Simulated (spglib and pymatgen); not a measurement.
Space group I4/mmm (No. 139); a = b = 3.851 Å, c = 28.771 Å, α = β = γ = 90.00°

```json
[
 {"atom": "Na", "site": "4e", "symmetry": "4mm", "x": "0.0000", "y": "0.0000", "z": "0.2880"},
 {"atom": "Nd", "site": "4e", "symmetry": "4mm", "x": "0.0000", "y": "0.0000", "z": "0.4247"},
 {"atom": "Ti", "site": "4e", "symmetry": "4mm", "x": "0.0000", "y": "0.0000", "z": "0.1467"},
 {"atom": "Ti", "site": "2a", "symmetry": "4/mmm", "x": "0.0000", "y": "0.0000", "z": "0.0000"},
 {"atom": "O", "site": "8g", "symmetry": "2mm.", "x": "0.0000", "y": "0.5000", "z": "0.1318"},
 {"atom": "O", "site": "4e", "symmetry": "4mm", "x": "0.0000", "y": "0.0000", "z": "0.2080"},
 {"atom": "O", "site": "4c", "symmetry": "mmm.", "x": "0.0000", "y": "0.5000", "z": "0.0000"},
 {"atom": "O", "site": "4e", "symmetry": "4mm", "x": "0.0000", "y": "0.0000", "z": "0.0673"}
]
```

Q: Expand the sites to the full conventional cell.

A: 34 atoms, in fractional coordinates:

| atom | x | y | z |
|---|---|---|---|
| Na | 0.0000 | 0.0000 | 0.2880 |
| Na | 0.0000 | 0.0000 | 0.7120 |
| Na | 0.5000 | 0.5000 | 0.2120 |
| Na | 0.5000 | 0.5000 | 0.7880 |
| Nd | 0.0000 | 0.0000 | 0.4247 |
| Nd | 0.0000 | 0.0000 | 0.5753 |
| Nd | 0.5000 | 0.5000 | 0.0753 |
| Nd | 0.5000 | 0.5000 | 0.9247 |
| Ti | 0.0000 | 0.0000 | 0.1467 |
| Ti | 0.0000 | 0.0000 | 0.8533 |
| Ti | 0.5000 | 0.5000 | 0.3533 |
| Ti | 0.5000 | 0.5000 | 0.6467 |
| Ti | 0.0000 | 0.0000 | 0.0000 |
| Ti | 0.5000 | 0.5000 | 0.5000 |
| O | 0.0000 | 0.5000 | 0.1318 |
| O | 0.0000 | 0.5000 | 0.3682 |
| O | 0.0000 | 0.5000 | 0.6318 |
| O | 0.0000 | 0.5000 | 0.8682 |
| O | 0.5000 | 0.0000 | 0.1318 |
| O | 0.5000 | 0.0000 | 0.3682 |
| O | 0.5000 | 0.0000 | 0.6318 |
| O | 0.5000 | 0.0000 | 0.8682 |
| O | 0.0000 | 0.0000 | 0.2080 |
| O | 0.0000 | 0.0000 | 0.7920 |
| O | 0.5000 | 0.5000 | 0.2920 |
| O | 0.5000 | 0.5000 | 0.7080 |
| O | 0.0000 | 0.5000 | 0.0000 |
| O | 0.0000 | 0.5000 | 0.5000 |
| O | 0.5000 | 0.0000 | 0.0000 |
| O | 0.5000 | 0.0000 | 0.5000 |
| O | 0.0000 | 0.0000 | 0.0673 |
| O | 0.0000 | 0.0000 | 0.9327 |
| O | 0.5000 | 0.5000 | 0.4327 |
| O | 0.5000 | 0.5000 | 0.5673 |

Structure: Materials Project mp-6119, relaxed with DFT. By spglib and pymatgen, symprec 0.01 Å.
